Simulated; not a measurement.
CH3N, SMILES `C=N` (excited triplet) (charge 0, multiplicity 3). This triplet is an excited state, 3.00 eV above the relaxed singlet at the level composite: frozen-core CCSD(T) with HF/cc-pVQZ and the correlation energy extrapolated as X^-3 from cc-pVTZ and cc-pVQZ, plus CCSDT(Q) minus CCSD(T) in cc-pVDZ // B3LYP-D3(BJ)/def2-TZVP.

Cartesian coordinates (Å):
```xyz
5

C     -0.4211    -0.0531     0.1191
N      0.8050     0.1751    -0.4410
H     -0.9681    -0.9278    -0.2301
H     -1.0178     0.8216     0.3741
H      1.6019    -0.0158     0.1779
```
Charge 0, spin multiplicity 3.

Task: Give the natural occupations of the active orbitals, the CASSCF energy and the corrected energy for frozen-core fic-MRCISD+Q@CASSCF(12e,11o)/cc-pVTZ // B3LYP-D3(BJ)/def2-TZVP.

Result: 
| Quantity | Value |
|---|---|
| natural occupations | 1.99, 1.98, 1.98, 1.97, 1.97, 1.01, 1.00, 0.03, 0.02, 0.02, 0.02 |
| CASSCF energy | -94.0895 Ha |
| corrected energy | -94.3607 Ha |
| weight of the reference | 0.933 |
